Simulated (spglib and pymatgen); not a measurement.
Total pair distribution g(r) of the ideal crystal, all pairs weighted alike, broadened by a Gaussian of σ = 0.08 Å:

```csv
r (Å),g(r)
1.7,0.00
1.8,0.05
1.9,0.66
2.0,1.80
2.1,1.49
2.2,1.56
2.3,0.87
2.4,0.11
2.5,0.00
2.6,0.01
2.7,0.30
2.8,1.61
2.9,3.04
3.0,3.87
3.1,2.74
3.2,1.25
3.3,0.20
3.4,0.01
3.5,0.15
3.6,0.97
3.7,1.35
3.8,0.39
3.9,0.08
4.0,0.22
4.1,0.50
4.2,1.44
4.3,1.28
4.4,0.39
4.5,0.22
4.6,0.75
4.7,2.02
4.8,1.82
4.9,0.56
5.0,0.58
5.1,2.25
5.2,3.40
5.3,1.99
5.4,0.41
5.5,0.02
5.6,0.00
5.7,0.00
5.8,0.09
5.9,0.96
6.0,2.02
```

Q: To which candidate does the pair distribution belong?
A. Ba2NdSbO6, Fm-3m (No. 225), a = b = c = 8.6794 Å, α = β = γ = 90.00°
B. Ba2InSbO6, Fm-3m (No. 225), a = b = c = 8.3950 Å, α = β = γ = 90.00°
C. Ba2ErSbO6, Fm-3m (No. 225), a = b = c = 8.4853 Å, α = β = γ = 90.00°
D. Ba2PrSbO6, Fm-3m (No. 225), a = b = c = 8.7123 Å, α = β = γ = 90.00°

A: C, Ba2ErSbO6, Fm-3m (No. 225), a = b = c = 8.4853 Å, α = β = γ = 90.00°

Other candidates: Ba2PrSbO6, DFT-relaxed, Materials Project mp-10731; Ba2NdSbO6, DFT-relaxed, Materials Project mp-14292; Ba2InSbO6, DFT-relaxed, Materials Project mp-1206536.

Coordinates from mp-6231 of the Materials Project (computed, not measured). Analysis: spglib and pymatgen, 0.01 Å.
